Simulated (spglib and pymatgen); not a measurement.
## K₃Na structure problem

```
CELL_PARAMETERS angstrom
      9.16199     0.00000     0.00000
     -4.58099     7.93452     0.00000
      0.00000     0.00000     7.21473
ATOMIC_POSITIONS crystal
  K  0.17174 0.34348 0.25000
  K  0.82826 0.65652 0.75000
  K  0.82826 0.17174 0.75000
  K  0.17174 0.82826 0.25000
  K  0.65652 0.82826 0.25000
  K  0.34348 0.17174 0.75000
  Na 0.33333 0.66667 0.75000
  Na 0.66667 0.33333 0.25000
```

Task: Convert this structure to an XYZ file.

Result: 
```xyz
8
Lattice="9.1620 0.0000 0.0000 -4.5810 7.9345 0.0000 0.0000 0.0000 7.2147" Properties=species:S:1:pos:R:3 pbc="T T T"
K      0.0000     2.7253     1.8037
K      4.5810     5.2092     5.4110
K      6.8018     1.3627     5.4110
K     -2.2208     6.5718     1.8037
K      2.2208     6.5718     1.8037
K      2.3602     1.3627     5.4110
Na     0.0000     5.2897     5.4110
Na     4.5810     2.6448     1.8037
```

The structure is the DFT-relaxed one (GGA, GGA+U or r2SCAN) of Materials Project entry mp-1184919. Worked out with spglib and pymatgen to 0.01 Å.
